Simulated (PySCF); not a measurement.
Gas-phase reaction: AlH3.NH3 + 2 CH2 = Al(CH3)2NH2 + H2

Energies from PySCF, thermal terms from the rigid-rotor harmonic-oscillator model, ideal gas at 1 bar. † marks an energy on the PBE0/def2-TZVP geometry and frequencies; other levels use their own. 6-31G* has spherical d functions here. Open shells (unrestricted): CH2 (multiplicity 3); the rest are closed-shell singlets. B3LYP is the form with VWN-RPA correlation. Adducts (AlH3.NH3) have no counterpoise correction, and HF, PBE, BLYP, B3LYP and PBE0 lack dispersion. AlH3.NH3, Al(CH3)2NH2: computed as isolated molecules; such fragments, hydroxides, amides, oligomers or adducts are transient or little studied in the gas.

```tsv
level	ΔH°(298 K), kJ
B3LYP/6-31G*	-852
BLYP/def2-TZVP†	-866
HF/6-31G*	-559
HF/def2-TZVP†	…
PBE0/def2-SVP†	-848
LDA/def2-TZVP†	…
ωB97M-V/def2-TZVP†	…
```

Problem. Fill in the missing entries.

Solution. 
- HF/def2-TZVP†, ΔH°(298 K), kJ: -572
- LDA/def2-TZVP†, ΔH°(298 K), kJ: -1002
- ωB97M-V/def2-TZVP†, ΔH°(298 K), kJ: -888
